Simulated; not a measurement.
```
CELL_PARAMETERS angstrom
      0.00000     2.25913     2.25913
      2.25913     0.00000     2.25913
      2.25913     2.25913     0.00000
ATOMIC_POSITIONS crystal
  O  0.25000 0.25000 0.25000
  Mg 0.00000 0.00000 0.00000
```

Question: Give the reciprocal lattice vectors (with 2π) and the volume of the Brillouin zone.

Answer: rows in 1/Å:
```
-1.3906   1.3906   1.3906
 1.3906  -1.3906   1.3906
 1.3906   1.3906  -1.3906
```

Zone volume 10.76 Å⁻³.

Question: Reduce the Γ-centred 10×10×10 Monkhorst–Pack mesh by symmetry and time reversal: how many points are left?

Answer: 47 of 1000.

The structure was relaxed: LDA, not spin-polarised, no dispersion term. These elements were put into this structure type; it need not be a real phase. (spglib and pymatgen; tolerance 0.01 Å.)
